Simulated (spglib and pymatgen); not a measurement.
Sr₂NiMoO₆ structure problem

An unreduced description of a crystal follows.

```
Sr2NiMoO6
1.0
    2.16824     4.84621    -8.20491
    5.55030     0.60026     5.70137
    5.56848     0.90740     0.06744
Mo Ni O Sr
1 1 6 2
Direct
  0.13830   0.78490   0.61750
  0.13830   0.28490   0.61750
  0.65258   0.05632   0.58894
  0.13830   0.54204   0.10322
  0.62402   0.51348   0.64606
  0.13830   0.54204   0.61750
  0.13830   0.02776   0.13178
  0.13830   0.02776   0.61750
  0.63830   0.53490   0.11750
  0.63830   0.03490   0.11750
```

Question: Determine the space group and list the independent atoms.

Answer: Cubic, point group m-3m, Pearson symbol cF40; the primitive cell holds 10 atoms. Sites, in one of the equivalent choices of origin:

Space group Fm-3m (No. 225); a = b = c = 7.9795 Å, α = β = γ = 90.00°

| atom | site | symmetry | x | y | z |
|---|---|---|---|---|---|
| Sr | 8c | -43m | 0.2500 | 0.2500 | 0.2500 |
| Ni | 4a | m-3m | 0.0000 | 0.0000 | 0.0000 |
| Mo | 4b | m-3m | 0.5000 | 0.5000 | 0.5000 |
| O | 24e | 4m.m | 0.0000 | 0.0000 | 0.2571 |

Coordinates from mp-25053 of the Materials Project (computed, not measured). Worked out with spglib and pymatgen to 0.01 Å.
